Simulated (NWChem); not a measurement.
Species: C$_{2}$H$_{8}$SSi; SMILES C[SiH2]SC

```xyz
12

Si    -0.5295     0.9165     0.2701
C      0.8635     1.9562    -0.4394
S     -0.4923    -1.1234    -0.3985
C      1.0490    -1.7070     0.3801
H     -1.8571     1.4266    -0.1842
H     -0.4660     0.9542     1.7666
H      0.8335     1.9448    -1.5393
H      0.7729     2.9998    -0.0978
H      1.8469     1.5811    -0.1165
H      1.9337    -1.2010    -0.0320
H      1.0219    -1.5778     1.4718
H      1.1276    -2.7798     0.1570
```
Atoms are numbered in this order, from 1.

Results from NWChem. Pople sets run with spherical d functions. Geometry: optimised at PBE0/def2-SVP. Vzz is the largest principal value of the second derivative of the potential at the nucleus (NWChem prints the opposite sign); η is the asymmetry. Non-relativistic.

```csv
level,Vzz S3 (a.u.),η S3
PBE/cc-pVTZ,-2.067,0.86
PBE/6-31G*,?,0.86
Hartree-Fock/def2-SVP,-2.043,0.92
Hartree-Fock/cc-pVTZ,-2.112,0.98
```

**Question.** Some entries are withheld; supply them.

**Answer.** 
- PBE/6-31G*, Vzz S3 (a.u.): -2.158
